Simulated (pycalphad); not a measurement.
All values are pycalphad results on the COST 507 light-alloy database (1999) (1 atm), not direct measurements. The data set is of 1999 and partly superseded.

**Zr-0.39Sn (at.%): equilibrium cooling sequence**

| T (°C) | phases above | phases below |
|---|---|---|
| 874.2 | BCC_A2 | BCC_A2 + HCP_A3 |
| 870.2 | BCC_A2 + HCP_A3 | HCP_A3 |
| 561.2 | HCP_A3 | HCP_A3 + SNZR4 |

Changes were sought between steps of 50 K, so a narrower field can be missed. At the top of the range, 1727 °C, the alloy is not yet fully liquid: it holds BCC_A2.

Database names, with the compositions (at.%) that they take in these runs: SNZR4: Zr 80 Sn 20. BCC_A2 is bcc; HCP_A3 is hcp.
